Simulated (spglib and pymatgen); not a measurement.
CuI: one structure

An unreduced description of a crystal follows.

```yaml
crystal:
  lattice:
    - [-3.87705, 3.82846, 6.57867]
    - [-0.11044, -2.00015, 8.30391]
    - [-0.52261, 2.10763, 8.26150]
  atoms:
    - { symbol: Cu, position: [0.36055, 0.50919, 0.29099] }
    - { symbol: Cu, position: [0.84732, 0.66263, 0.47089] }
    - { symbol: I, position: [0.01585, 0.16449, 0.63569] }
    - { symbol: I, position: [0.19202, 0.00733, 0.12619] }
```

Q: Determine the space group and list the independent atoms.

A: Trigonal, point group -3m, Pearson symbol hP4; the primitive cell holds 4 atoms. Sites, in one of the equivalent choices of origin:

Space group P-3m1 (No. 164); a = b = 4.1286 Å, c = 7.4781 Å, α = β = 90.00°, γ = 120.00°

```csv
atom,site,symmetry,x,y,z
Cu,2d,3m.,0.3333,0.6667,0.4101
I,2d,3m.,0.6667,0.3333,0.2452
```

The structure is the DFT-relaxed one (GGA, GGA+U or r2SCAN) of Materials Project entry mp-570081. (spglib and pymatgen; tolerance 0.01 Å.)
